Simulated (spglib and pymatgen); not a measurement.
Space group Fm-3m (No. 225); a = b = c = 8.417 Å, α = β = γ = 90.00°

```
atom  site  symmetry       x       y       z
----  ----  --------  ------  ------  ------
Rb      8c      -43m  0.2500  0.2500  0.2500
Mn      4a      m-3m  0.0000  0.0000  0.0000
F      24e      4m.m  0.0000  0.0000  0.2158
```

Question: Compute the powder pattern for neutron radiation (λ = 1.5401 Å).

Answer: Simulated powder pattern, neutron, λ = 1.5401 Å (kinematic, ideal powder, no thermal factors, coherent scattering alone; the 30 strongest lines at most, above 1 %, up to 2θ = 90°):

```json
[
 {"2θ (°)": "18.24", "I/Imax (%)": "2.0", "hkl": "(111)"},
 {"2θ (°)": "21.09", "I/Imax (%)": "2.8", "hkl": "(200)"},
 {"2θ (°)": "35.33", "I/Imax (%)": "4.5", "hkl": "(311)"},
 {"2θ (°)": "36.95", "I/Imax (%)": "100", "hkl": "(222)"},
 {"2θ (°)": "42.93", "I/Imax (%)": "39", "hkl": "(400)"},
 {"2θ (°)": "47.01", "I/Imax (%)": "18", "hkl": "(331)"},
 {"2θ (°)": "48.30", "I/Imax (%)": "7.1", "hkl": "(420)"},
 {"2θ (°)": "56.77", "I/Imax (%)": "19", "hkl": "(333)+(511)"},
 {"2θ (°)": "62.34", "I/Imax (%)": "35", "hkl": "(440)"},
 {"2θ (°)": "66.59", "I/Imax (%)": "8.7", "hkl": "(442)+(600)"},
 {"2θ (°)": "70.71", "I/Imax (%)": "3.1", "hkl": "(620)"},
 {"2θ (°)": "73.73", "I/Imax (%)": "2.3", "hkl": "(533)"},
 {"2θ (°)": "74.73", "I/Imax (%)": "71", "hkl": "(622)"},
 {"2θ (°)": "78.67", "I/Imax (%)": "14", "hkl": "(444)"},
 {"2θ (°)": "81.59", "I/Imax (%)": "17", "hkl": "(551)+(711)"},
 {"2θ (°)": "86.42", "I/Imax (%)": "1.4", "hkl": "(642)"},
 {"2θ (°)": "89.30", "I/Imax (%)": "29", "hkl": "(731)+(553)"}
]
```

The structure is the DFT-relaxed one (GGA, GGA+U or r2SCAN) of Materials Project entry mp-558111. Analysis: spglib and pymatgen, 0.01 Å.
